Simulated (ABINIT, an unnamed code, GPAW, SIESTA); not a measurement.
**One structure in several programs: YMg₆Si (P1, 8 atoms in the cell)**

Self-consistent single point.

```xyz
8
Lattice="4.9504 0.0000 0.0000 0.0000 3.2771 5.5826 0.0000 -3.2771 5.5826" Properties=species:S:1:pos:R:3 pbc="T T T"
Y     -0.0048     0.0148     9.2219
Mg     0.0152    -1.6672     6.5607
Mg    -0.0161     1.6416     6.4307
Mg    -0.0049    -0.0074     3.6215
Mg     2.3872    -1.6005     4.6526
Mg     2.5208     1.6155     4.6413
Mg     2.5130    -0.0447     1.9610
Si     2.4903     0.0480     7.5708
```

Shared settings, as the unnamed code writes them: kpoints.mp_grid.grid = 3 3 3; scf.occupations.method = fermi_dirac; scf.occupations.width = 0.1 eV. Potentials and cutoffs stand in the table.

```
code                                                                                                                            model  pressure (GPa)  largest force (eV/Å)       cutoff
------  -----------------------------------------------------------------------------------------------------------------------------  --------------  --------------------  -----------
ABINIT                                                 PBEsol, norm-conserving pseudopotentials (PseudoDojo nc-sr-04 PBEsol standard)           -0.70                 0.507        84 Ry
GPAW                                                                            PBEsol, GPAW PAW datasets PBEsol (made by gpaw-setup)           -0.73                 0.507       850 eV
unnamed                                                                                               PBEsol, PAW files made with PBE           -0.73                 0.507      default
SIESTA  GGA PBEsol, numerical atomic orbitals DZP, PseudoDojo PBEsol standard norm-conserving potentials (rewritten from UPF to PSML)            0.32                 0.645  grid 400 Ry
```

Size of the force on each atom (eV/Å): Sizes of forces hide their directions.

```
code       Y1    Mg2    Mg3    Mg4    Mg5    Mg6    Mg7    Si8
------  -----  -----  -----  -----  -----  -----  -----  -----
ABINIT  0.423  0.329  0.409  0.412  0.507  0.331  0.342  0.192
GPAW    0.423  0.330  0.408  0.411  0.507  0.333  0.338  0.190
unnamed  0.423  0.330  0.408  0.410  0.507  0.332  0.337  0.190
SIESTA  0.446  0.442  0.516  0.577  0.645  0.373  0.562  0.242
```

The spread over the programs that give each value: pressure within 1.05 GPa; largest force within 0.138 eV/Å.

SIESTA uses small atom-centred bases, whose incompleteness enters pressures, forces and empty levels differently from a plane-wave cutoff. The unnamed code's pressure is given at a fixed set of plane waves, as the other plane-wave codes print theirs. In the pressure, SIESTA (by 1.05) lies more than 1 GPa from the median of the plane-wave programs. In the force vectors, SIESTA (by 0.229) lies more than 0.08 eV/Å from the median of the plane-wave programs.

The shared mesh is coarse (it stands for a supercell whose shortest vector is 15 Å), so the values are not converged in it.

The starting cell comes from a database of computed structures (which also holds hypothetical and non-ambient phases and stackings), without a prior relaxation at this level. Its atoms were displaced at random from the sites of space group no. 38.

Left out of this page: CP2K (unsound by tests on forces, stress, charge or solver warnings).

Keys are those of the unnamed code.
